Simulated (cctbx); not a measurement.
**Accept or mend?**

Cell a = 6.5490 Å, b = 3.5130 Å, c = 6.8780 Å, α = 90.00°, β = 93.53°, γ = 90.00°; space group P2/m (no. 10). The compound is Mn2NiS4.

Simulated single-crystal data (cctbx): synchrotron X-rays, λ = 0.4959 Å, to d = 0.65 Å, 70 % of the full sphere, strongest reflection 40000 counts, noise from counting, a 6 % proportional error and a noise floor of 2 counts (s.d.); no absorption.

An anisotropic refinement with weights 1/σ² prints:

```text
Rint 0.044, 668 unique reflections to 0.65 A
cycle     R1     wR2    GooF  max shift (A)
   1  0.1089  0.3379   6.775   0.00042
   2  0.0273  0.0822   1.649   0.00000
final R1 0.0273 wR2 0.0822 GooF 1.649  parameters 24  data/parameter 27.8
atom        x        y        z      Ueq    occ   su(xyz)  su(Uiso or U11)
Ni1    0.50000  0.00000  0.00000   0.0035  1.000  0.00000  0.0002
Mn1    0.50000  0.50000  0.50000   0.0036  1.000  0.00000  0.0002
Mn2    0.00000  0.00000  0.00000   0.0036  1.000  0.00000  0.0002
Al1    0.22183  0.50000  0.90002  -0.0044  1.000  0.00008  0.0002  NPD
S1     0.33524  0.00000  0.32037   0.0047  1.000  0.00008  0.0002
difference map: max 2.06 min -0.69 rms 0.23
Q1    0.2484  0.5000  0.8892    2    2.06  0.19 A from Al1
Q2    0.3152  0.0000  0.1570    2    0.54  1.12 A from S1
Q3    0.3046  0.5000  0.0576    2    0.53  1.18 A from Al1
Q4    0.2170  0.0000  0.8280    2    0.53  1.82 A from Al1
Q5    0.1877  0.3052  0.0372    4    0.53  1.20 A from Al1
Q6    0.3283  0.2870  0.9563    4    0.51  1.08 A from Al1
```

**Question.** Can this result stand? If not, what is the likely fault?

Mend it. The fault: wrong element: Al1 is S. Against the right model at the same level, R1 goes from 0.0182 to 0.0273 and GooF from 0.92 to 1.65, U of Al1 shrinks from 0.0049 to -0.0044 Å², the top difference peak, 2.1 e/Å³, lies on Al1 and Al1 goes non-positive-definite. Al1 has 3 electrons too few and its U shrinks to make up, as expected.

The compound is Mn2NiS4. The right model at the same level gives:

```text
Rint 0.044, 668 unique reflections to 0.65 A
cycle     R1     wR2    GooF  max shift (A)
   1  0.0183  0.0469   0.941   0.00007
   2  0.0182  0.0460   0.922   0.00000
final R1 0.0182 wR2 0.0460 GooF 0.922  parameters 24  data/parameter 27.8
atom        x        y        z      Ueq    occ   su(xyz)  su(Uiso or U11)
Ni1    0.50000  0.00000  0.00000   0.0033  1.000  0.00000  0.0001
Mn1    0.50000  0.50000  0.50000   0.0034  1.000  0.00000  0.0001
Mn2    0.00000  0.00000  0.00000   0.0034  1.000  0.00000  0.0001
S1     0.22188  0.50000  0.89999   0.0049  1.000  0.00004  0.0001
S2     0.33522  0.00000  0.32044   0.0045  1.000  0.00004  0.0001
difference map: max 0.58 min -0.64 rms 0.14
Q1    0.3130  0.0000  0.1568    2    0.58  1.13 A from S2
Q2    0.4064  0.5000  0.5249    2    0.58  0.65 A from Mn1
Q3    0.2297  0.0000  0.4894    2    0.55  1.39 A from S2
Q4    0.2182  0.0000  0.8301    2    0.51  1.82 A from S1
Q5    0.0988  0.3266  0.2861    4    0.50  1.93 A from S2
Q6    0.2200  0.5000  0.9685    2    0.50  0.47 A from S1
```

This is a model crystal, built by substitution and not relaxed, with assumed displacement parameters.

Run times and hardware (cctbx, Mn2NiS4), all on 1 thread of Arm Neoverse N1, shared host:

| run | wall time |
| --- | --- |
| refinement | 0.68 s |
| refinement (altered settings) | 0.71 s |

[Middle refinement cycles are left out of these outputs.]

[Logs are printed without paths, hosts, clocks, repeated set-up lines and the standing remarks that a program may print on its own settings, such as how far it seeks lower states.]
